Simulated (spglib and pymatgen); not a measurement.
## ZrNi$_{4}$Sn in F-43m

Space group F-43m (No. 216); a = b = c = 6.928 Å, α = β = γ = 90.00°

```tsv
atom	site	symmetry	x	y	z
Zr	4a	-43m	0.0000	0.0000	0.0000
Ni	16e	.3m	0.6254	0.6254	0.6254
Sn	4c	-43m	0.2500	0.2500	0.2500
```

Problem. Do the factor-group analysis of the Γ-point phonons.

Solution. Point group -43m, 6 atoms in the primitive cell, 18 modes. Γ = A1 + E + T1 + 4T2. Acoustic: T2. IR active: 3T2. Raman active: A1 + E + 3T2. Silent: T1. (Labels as in phonopy's character tables, standard setting.)

Structure: Materials Project mp-30807, relaxed with DFT. Analysis: spglib and pymatgen, 0.01 Å.
